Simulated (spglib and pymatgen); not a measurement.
Space group P6₃/mmc (No. 194); a = b = 4.716 Å, c = 10.786 Å, α = β = 90.00°, γ = 120.00°

```tsv
atom	site	symmetry	x	y	z
Li	2b	-6m2	0.0000	0.0000	0.2500
Mg	4f	3m.	0.3333	0.6667	0.0759
H	2c	-6m2	0.3333	0.6667	0.2500
H	12k	.m.	0.3333	0.1667	0.0952
Os	2a	-3m.	0.0000	0.0000	0.0000
```

Task: What layers does a cut along (100) meet, and what is the surface unit cell?

Result: Surface mesh 4.716 Å × 10.786 Å, angle 90.0°, area 50.87 Å². The stacking repeats (up to a lateral shift) every 4.085 Å. Layers (atoms within 0.1 Å grouped), per mesh:

```json
[
 {"layer": "1", "height (Å)": "0.00", "atoms": "H3 Mg2", "gap to next (Å)": "0.68"},
 {"layer": "2", "height (Å)": "0.68", "atoms": "H4", "gap to next (Å)": "0.68"},
 {"layer": "3", "height (Å)": "1.36", "atoms": "Li2 Os2", "gap to next (Å)": "0.68"},
 {"layer": "4", "height (Å)": "2.04", "atoms": "H4", "gap to next (Å)": "0.68"},
 {"layer": "5", "height (Å)": "2.72", "atoms": "H3 Mg2", "gap to next (Å)": "1.36"}
]
```

Coordinates from mp-1210819 of the Materials Project (computed, not measured). (spglib and pymatgen; tolerance 0.01 Å.)
